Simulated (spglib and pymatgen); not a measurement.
Space group P6₃/mmc (No. 194); a = b = 4.0276 Å, c = 20.0554 Å, α = β = 90.00°, γ = 120.00°

| atom | site | symmetry | x | y | z |
|---|---|---|---|---|---|
| Ce | 2a | -3m. | 0.0000 | 0.0000 | 0.0000 |
| Zn | 2d | -6m2 | 0.6667 | 0.3333 | 0.2500 |
| Zn | 4f | 3m. | 0.3333 | 0.6667 | 0.1306 |
| P | 4f | 3m. | 0.6667 | 0.3333 | 0.0885 |
| P | 2c | -6m2 | 0.3333 | 0.6667 | 0.2500 |

Q: Which reflections appear in the electron diffraction pattern down [210]?

A: one of each Friedel pair, out to 0.70 1/Å (kinematic intensities, thin crystal, no double diffraction; above 0.5 % of the strongest):

```
hkl      g (1/Å)   d (Å)  I (%)
-------  -------  ------  -----
002        0.100  10.028     16
004        0.199   5.014    8.2
006        0.299   3.343    3.7
008        0.399   2.507     77
1 -2 0     0.497   2.014    100
0 0 10     0.499   2.006    0.9
1 -2 2     0.506   1.974    1.0
1 -2 -2    0.506   1.974    1.0
1 -2 4     0.535   1.869    1.1
1 -2 -4    0.535   1.869    1.1
1 -2 6     0.580   1.725    0.8
1 -2 -6    0.580   1.725    0.8
0 0 12     0.598   1.671     13
1 -2 8     0.637   1.570     33
1 -2 -8    0.637   1.570     33
0 0 14     0.698   1.433    1.7
```

Coordinates from mp-1213847 of the Materials Project (computed, not measured). Analysis: spglib and pymatgen, 0.01 Å.
